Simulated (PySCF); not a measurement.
Gas-phase reaction: 2 AlH + 2 NH₃ + 6 Cl = 2 AlCl₃.NH₃ + H₂

Computed with PySCF and rigid-rotor harmonic-oscillator thermochemistry at 1 bar. † marks an energy on the PBE0/def2-TZVP geometry and frequencies. MP2 freezes the core. Open shells (unrestricted): Cl (multiplicity 2); the rest are closed-shell singlets. Spin-orbit splitting is ignored; it lowers the true energy and changes the entropy of Cl. Adducts (AlCl₃.NH₃) have no counterpoise correction, and HF, PBE, BLYP, B3LYP and PBE0 lack dispersion. MP2 isn't extrapolated to the basis-set limit.

r2SCAN/def2-TZVP† gives ΔH°(298 K) = -2794 kJ.

What do ωB97X-V/def2-TZVP†, MP2/def2-TZVPP†, PBE/def2-TZVP† give?

ωB97X-V/def2-TZVP†: -2739 kJ; MP2/def2-TZVPP†: -2804 kJ; PBE/def2-TZVP†: -2691 kJ. For scale, ΔH°(298 K) is -2794 kJ at this level, -2733 kJ at ωB97M-V/def2-TZVP†, and runs from -3036 to -2184 kJ over the 19 levels computed.
